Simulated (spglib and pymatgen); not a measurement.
HgPd3: a form to analyse

An unreduced description of a crystal follows.

```
HgPd3
1.0
   -2.75636     4.75806     1.42516
    0.52873     1.60863    -4.34800
    0.39807    -7.61295    -7.77561
Hg Pd
2 6
Direct
  0.05956   0.67891   0.92753
  0.05956   0.51224   0.59419
  0.05956   0.01011   0.09632
  0.55318   0.18103   0.42540
  0.05956   0.18103   0.42540
  0.55318   0.51649   0.58994
  0.56595   0.01011   0.09632
  0.56595   0.67465   0.93178
```

Find the space group, the conventional cell and the occupied Wyckoff positions.

Hexagonal, point group 6/mmm, Pearson symbol hP8; the primitive cell holds 8 atoms. Sites, in one of the equivalent choices of origin:

Space group P6₃/mmc (No. 194); a = b = 5.680 Å, c = 4.666 Å, α = β = 90.00°, γ = 120.00°

| atom | site | symmetry | x | y | z |
|---|---|---|---|---|---|
| Hg | 2d | -6m2 | 0.6667 | 0.3333 | 0.2500 |
| Pd | 6h | mm2 | 0.1645 | 0.3291 | 0.2500 |

Structure: Materials Project mp-977129, relaxed with DFT. (spglib and pymatgen; tolerance 0.01 Å.)
